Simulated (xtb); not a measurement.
C3H8ClGe (SMILES [CH2][Ge]([CH3])([CH3])[Cl]), doublet, from a rough starting geometry; xtb 6.7.1 with GFN2-xTB.

Here is a job for xtb.
```
$ xtb mol.xyz --gfn 2 --uhf 1 --opt vtight --json

# file mol.xyz
13

C     -0.55230207     1.93186670    -0.10430809
Ge     0.03885632     0.17134118     0.35872749
C      1.72864193    -0.31639070    -0.50119475
C     -1.40602399    -1.22388212     0.14822103
Cl     0.50010289     0.20400414     2.47706892
H      0.13504846     2.76552135    -0.17645857
H     -1.62720706     2.15570708    -0.28694008
H      2.46824597     0.51967617    -0.52506393
H      2.17493277    -1.15662915    -0.02673662
H      1.57528557    -0.61391015    -1.50436548
H     -1.13444637    -2.15021338     0.60246179
H     -2.26521457    -0.86161362     0.52447946
H     -1.61412139    -1.42677138    -0.95630573
```

The log (banner, timings and long lists left out):

```
   ID    Z sym.   atoms
    1    6 C      1, 3, 4
    2   32 Ge     2
    3   17 Cl     5
    4    1 H      6-13

           -------------------------------------------------
          |                Calculation Setup                |
           -------------------------------------------------

           -------------------------------------------------
          |                 G F N 2 - x T B                 |
           -------------------------------------------------

          ...................................................
          :                      SETUP                      :
          :.................................................:
          :  # basis functions                  40          :
          :  # atomic orbitals                  38          :
          :  # shells                           20          :
          :  # electrons                        31          :
          :  max. iterations                   250          :
          :  Hamiltonian                  GFN2-xTB          :
          :  restarted?                      false          :
          :  GBSA solvation                  false          :
          :  PC potential                    false          :
          :  electronic temp.          300.0000000     K    :
          :  accuracy                    1.0000000          :
          :  -> integral cutoff          0.2500000E+02      :
          :  -> integral neglect         0.1000000E-07      :
          :  -> SCF convergence          0.1000000E-05 Eh   :
          :  -> wf. convergence          0.1000000E-03 e    :
          :  Broyden damping             0.4000000          :
          :  net charge                          0          :
          :  unpaired electrons                  1          :
          ...................................................

 iter      E             dE          RMSdq      gap      omega  full diag
   1    -16.7810075 -0.167810E+02  0.520E+00    4.89       0.0  T
   2    -16.5201500  0.260858E+00  0.614E+00    7.31       1.0  T
   3    -17.0899765 -0.569827E+00  0.234E+00    6.07       1.0  T
   4    -17.0202220  0.697545E-01  0.216E+00    6.20       1.0  T
   5    -17.0901737 -0.699517E-01  0.263E-01    6.07       1.0  T
   6    -17.0911790 -0.100524E-02  0.113E-01    5.98       1.0  T
   7    -17.0911808 -0.181053E-05  0.458E-02    5.98       1.0  T
   8    -17.0911882 -0.745961E-05  0.333E-02    5.98       1.0  T
[...]
 * total energy  :   -16.9259444 Eh     change       -0.1720072E-05 Eh
 * total energy  :   -16.9259455 Eh     change       -0.1044646E-05 Eh
 * total energy  :   -16.9259451 Eh     change        0.3844467E-06 Eh
 * total energy  :   -16.9259459 Eh     change       -0.7528517E-06 Eh
 * total energy  :   -16.9259461 Eh     change       -0.2333684E-06 Eh
 * total energy  :   -16.9259465 Eh     change       -0.3802465E-06 Eh
 * total energy  :   -16.9259466 Eh     change       -0.1071962E-06 Eh
 * total energy  :   -16.9259467 Eh     change       -0.1269603E-06 Eh
 * total energy  :   -16.9259470 Eh     change       -0.2676273E-06 Eh
 * total energy  :   -16.9259471 Eh     change       -0.1174602E-06 Eh
 * total energy  :   -16.9259473 Eh     change       -0.1560257E-06 Eh
 * total energy  :   -16.9259473 Eh     change       -0.9028218E-07 Eh
   *** GEOMETRY OPTIMIZATION CONVERGED AFTER 92 ITERATIONS ***
         :: total energy             -16.925947342039 Eh    ::
[...]
    13   1 H        0.925     0.049     2.337     2.390

 Mol. C6AA /au·bohr⁶  :       2557.763278
 Mol. C8AA /au·bohr⁸  :      99213.874541
 Mol. α(0) /au        :         81.359223

Wiberg/Mayer (AO) data.
largest (>0.10) Wiberg bond orders for each atom

 ---------------------------------------------------------------------------
     #   Z sym  total        # sym  WBO       # sym  WBO       # sym  WBO
 ---------------------------------------------------------------------------
     1   6 C    3.247 --     2 Ge   1.018     7 H    0.970     6 H    0.967
                             3 C    0.114     4 C    0.113
     2  32 Ge   3.947 --     5 Cl   1.087     1 C    1.018     4 C    0.837
                             3 C    0.837
     3   6 C    3.988 --    10 H    0.972     8 H    0.970     9 H    0.967
                             2 Ge   0.837     1 C    0.114
     4   6 C    3.988 --    13 H    0.972    12 H    0.970    11 H    0.967
                             2 Ge   0.837     1 C    0.113
     5  17 Cl   1.267 --     2 Ge   1.087
     6   1 H    0.996 --     1 C    0.967
     7   1 H    0.997 --     1 C    0.970
     8   1 H    0.997 --     3 C    0.970
     9   1 H    0.997 --     3 C    0.967
    10   1 H    0.998 --     3 C    0.972
    11   1 H    0.997 --     4 C    0.967
    12   1 H    0.997 --     4 C    0.970
    13   1 H    0.998 --     4 C    0.972
 ---------------------------------------------------------------------------

Topologies differ in total number of bonds
Writing topology from bond orders to xtbtopo.mol

molecular dipole:
                 x           y           z       tot (Debye)
 q only:       -0.206      -0.108      -0.924
   full:       -0.223      -0.204      -1.093       2.883
molecular quadrupole (traceless):
                xx          xy          yy          xz          yz          zz
 q only:        2.239      -0.306       2.974      -1.770      -0.822      -5.213
  q+dip:        1.874      -0.723       3.870      -1.719      -1.000      -5.744
   full:        2.574      -0.337       3.454      -2.061      -0.878      -6.028

optimized geometry written to: xtbopt.xyz

           -------------------------------------------------
          | TOTAL ENERGY              -16.925947342039 Eh   |
          | GRADIENT NORM               0.000122126905 Eh/α |
          | HOMO-LUMO GAP               5.879971204027 eV   |
           -------------------------------------------------

normal termination of xtb
```
